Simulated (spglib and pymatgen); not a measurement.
Space group P2₁/c (No. 14); a = 5.642 Å, b = 3.975 Å, c = 6.450 Å, α = 90.00°, β = 107.63°, γ = 90.00°

```
atom  site  symmetry       x       y       z
----  ----  --------  ------  ------  ------
Pd      2c        -1  0.0000  0.0000  0.5000
Cl      4e         1  0.2481  0.2411  0.3124
```

**Question.** Which lines does a powder of this crystal give with neutron radiation (λ = 1.5401 Å)?

**Answer.** Simulated powder pattern, neutron, λ = 1.5401 Å (kinematic, ideal powder, no thermal factors, coherent scattering alone; the 30 strongest lines at most, above 1 %, up to 2θ = 90°):

| 2θ (°) | d (Å) | I/Imax (%) | hkl |
|---|---|---|---|
| 16.47 | 5.378 | 14 | (100) |
| 26.68 | 3.338 | 12 | (011) |
| 27.88 | 3.196 | 100 | (110) |
| 33.28 | 2.689 | 17 | (200) |
| 36.69 | 2.446 | 29 | (-1 1 2) |
| 36.93 | 2.431 | 30 | (012) |
| 37.12 | 2.419 | 29 | (-2 0 2) |
| 37.81 | 2.376 | 29 | (102) |
| 43.76 | 2.066 | 23 | (-2 1 2) |
| 44.36 | 2.040 | 22 | (112) |
| 50.52 | 1.804 | 19 | (-3 0 2) |
| 51.43 | 1.775 | 18 | (202) |
| 54.79 | 1.674 | 31 | (-1 2 2) |
| 54.96 | 1.669 | 31 | (022) |
| 55.90 | 1.643 | 14 | (-3 1 2) |
| 56.23 | 1.634 | 29 | (310) |
| 56.74 | 1.621 | 13 | (212) |
| 57.06 | 1.612 | 24 | (-1 0 4) |
| 57.61 | 1.598 | 47 | (220) |
| 64.37 | 1.446 | 23 | (-2 1 4) |
| 64.99 | 1.433 | 23 | (014) |
| 69.89 | 1.344 | 18 | (400) |
| 71.52 | 1.318 | 11 | (-4 1 2) |
| 73.54 | 1.286 | 19 | (130) |
| 83.44 | 1.157 | 26 | (-4 1 4)+(132) |
| 84.73 | 1.143 | 16 | (-4 2 2) |
| 84.88 | 1.141 | 28 | (-3 2 4) |
| 85.13 | 1.138 | 17 | (214) |
| 85.71 | 1.132 | 16 | (322) |
| 86.00 | 1.129 | 28 | (124) |

Structure: Materials Project mp-1018891, relaxed with DFT. Analysis: spglib and pymatgen, 0.01 Å.
